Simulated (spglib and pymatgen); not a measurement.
# Zn13Rh in C2/m

Space group C2/m (No. 12); a = 10.759 Å, b = 7.430 Å, c = 5.111 Å, α = 90.00°, β = 101.46°, γ = 90.00°

| atom | site | symmetry | x | y | z |
|---|---|---|---|---|---|
| Zn | 2a | 2/m | 0.0000 | 0.0000 | 0.0000 |
| Zn | 8j | 1 | 0.0797 | 0.3051 | 0.3243 |
| Zn | 8j | 1 | 0.3200 | 0.3183 | 0.1987 |
| Zn | 4i | m | 0.2228 | 0.0000 | 0.3647 |
| Zn | 4i | m | 0.3876 | 0.0000 | 0.0692 |
| Rh | 2c | 2/m | 0.5000 | 0.5000 | 0.5000 |

Q: How many optical modes are there at Γ, of which symmetry, and which show in IR and Raman spectra?

A: Point group 2/m, 14 atoms in the primitive cell, 42 modes. Γ = 10Ag + 8Bg + 10Au + 14Bu. Acoustic: Au + 2Bu. IR active: 9Au + 12Bu. Raman active: 10Ag + 8Bg. Silent: none. (Labels as in phonopy's character tables, standard setting.)

Coordinates from mp-13447 of the Materials Project (computed, not measured). By spglib and pymatgen, symprec 0.01 Å.
